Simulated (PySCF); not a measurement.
Gas-phase reaction: 3 (CH3)3SiOH + H2 + C3H4 (allene) ⇌ 3 (CH3)3SiH + 3 HCHO (formaldehyde)

Energies from PySCF, thermal terms from the rigid-rotor harmonic-oscillator model, ideal gas at 1 bar. † marks an energy on the PBE0/def2-TZVP geometry and frequencies; other levels use their own. MP2 and CCSD(T) freeze the core. 6-31G* has spherical d functions here. All species are closed-shell singlets. B3LYP is the form with VWN-RPA correlation. MP2 isn't extrapolated to the basis-set limit. CCSD(T) isn't extrapolated to the basis-set limit.

```csv
level,"ΔH°(298 K), kJ"
B3LYP/def2-TZVP†,433
BLYP/def2-TZVP†,___
CCSD(T)/def2-SVP†,347
HF/6-31G*,___
HF/def2-TZVP†,407
M06-2X/def2-TZVP†,506
MP2/def2-TZVPP†,___
PBE0/def2-TZVP,456
ωB97M-V/def2-TZVP†,___
ωB97X-V/def2-TZVP†,451
```

**Question.** Some entries are withheld; supply them.

**Answer.** 
- BLYP/def2-TZVP†, ΔH°(298 K), kJ: 404
- HF/6-31G*, ΔH°(298 K), kJ: 329
- MP2/def2-TZVPP†, ΔH°(298 K), kJ: 498
- ωB97M-V/def2-TZVP†, ΔH°(298 K), kJ: 475
